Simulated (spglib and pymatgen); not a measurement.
## LiHfSe2: one structure

The cell below is in an arbitrary setting: basis, origin, orientation and order of atoms are not standard.

```
LiHfSe2
1.0
    1.85299     3.20947     0.00000
   -1.85299     3.20947     6.59956
    3.70598     0.00000     6.59956
Hf Li Se
2 2 4
Direct
  0.89385   0.60473   0.27354
  0.39385   0.10473   0.77354
  0.14385   0.35473   0.02354
  0.64385   0.85473   0.52354
  0.26970   0.89554   0.23103
  0.76970   0.39554   0.73103
  0.51800   0.31391   0.31606
  0.01800   0.81391   0.81606
```

### Question
Reduce this cell to its standard setting and name the space group.

### Answer
Trigonal, point group -3m, Pearson symbol hP4; the primitive cell holds 4 atoms. Sites, in one of the equivalent choices of origin:

Space group P-3m1 (No. 164); a = b = 3.706 Å, c = 6.600 Å, α = β = 90.00°, γ = 120.00°

| atom | site | symmetry | x | y | z |
|---|---|---|---|---|---|
| Li | 1b | -3m. | 0.0000 | 0.0000 | 0.5000 |
| Hf | 1a | -3m. | 0.0000 | 0.0000 | 0.0000 |
| Se | 2d | 3m. | 0.3333 | 0.6667 | 0.2483 |

The structure is the DFT-relaxed one (GGA, GGA+U or r2SCAN) of Materials Project entry mp-1206373. (spglib and pymatgen; tolerance 0.01 Å.)
